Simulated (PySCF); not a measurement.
Gas-phase reaction: TiCl2(OH)2 + 4 ClO + TiO2 → 2 TiCl3OH + 6 O

Computed with PySCF (xtb for GFN2) and rigid-rotor harmonic-oscillator thermochemistry at 1 bar. † marks an energy on the PBE0/def2-TZVP geometry and frequencies; other levels use their own. 6-31G* has spherical d functions here. Open shells (unrestricted): ClO (multiplicity 2, electronic degeneracy 4), O (multiplicity 3, electronic degeneracy 9); the rest are closed-shell singlets. GFN2 has no spin-polarisation term. Spin-orbit splitting is ignored; it lowers the true energy and changes the entropy of ClO, O. B3LYP is the form with VWN-RPA correlation. TiCl2(OH)2, TiCl3OH: computed as isolated molecules; such fragments, hydroxides, amides, oligomers or adducts are transient or little studied in the gas. The harmonic model lacks anharmonicity and excited electronic states, which grow with temperature; levels with a mode under 35 cm⁻¹ are left out. Soft modes under 120 cm⁻¹ make the harmonic entropy rough for TiCl2(OH)2, TiCl3OH. Warning, point group unlike the PBE0 one: TiCl2(OH)2, TiCl3OH (GFN2-xTB).

ΔH° and ΔS° at 298 K: B3LYP/6-31G* 584 kJ, 190 J/K; B3LYP/def2-TZVP† 648 kJ, 195 J/K; BLYP/def2-TZVP† 850 kJ, 195 J/K; GFN2-xTB 2300 kJ, 170 J/K.

### Question
With the heat capacities included, give log10 K (1 bar) at 600, 800, 1200, 1800, 2000 K from B3LYP/6-31G*, B3LYP/def2-TZVP†, BLYP/def2-TZVP†, GFN2-xTB.

### Answer
```json
[
 {"T (K)": "600", "B3LYP/6-31G*": "-40.4", "B3LYP/def2-TZVP†": "-45.7", "BLYP/def2-TZVP†": "-63.3", "GFN2-xTB": "-190.9"},
 {"T (K)": "800", "B3LYP/6-31G*": "-27.4", "B3LYP/def2-TZVP†": "-31.2", "BLYP/def2-TZVP†": "-44.4", "GFN2-xTB": "-140.5"},
 {"T (K)": "1200", "B3LYP/6-31G*": "-14.1", "B3LYP/def2-TZVP†": "-16.6", "BLYP/def2-TZVP†": "-25.3", "GFN2-xTB": "-89.9"},
 {"T (K)": "1800", "B3LYP/6-31G*": "-5.0", "B3LYP/def2-TZVP†": "-6.6", "BLYP/def2-TZVP†": "-12.4", "GFN2-xTB": "-55.9"},
 {"T (K)": "2000", "B3LYP/6-31G*": "-3.2", "B3LYP/def2-TZVP†": "-4.5", "BLYP/def2-TZVP†": "-9.8", "GFN2-xTB": "-49.1"}
]
```
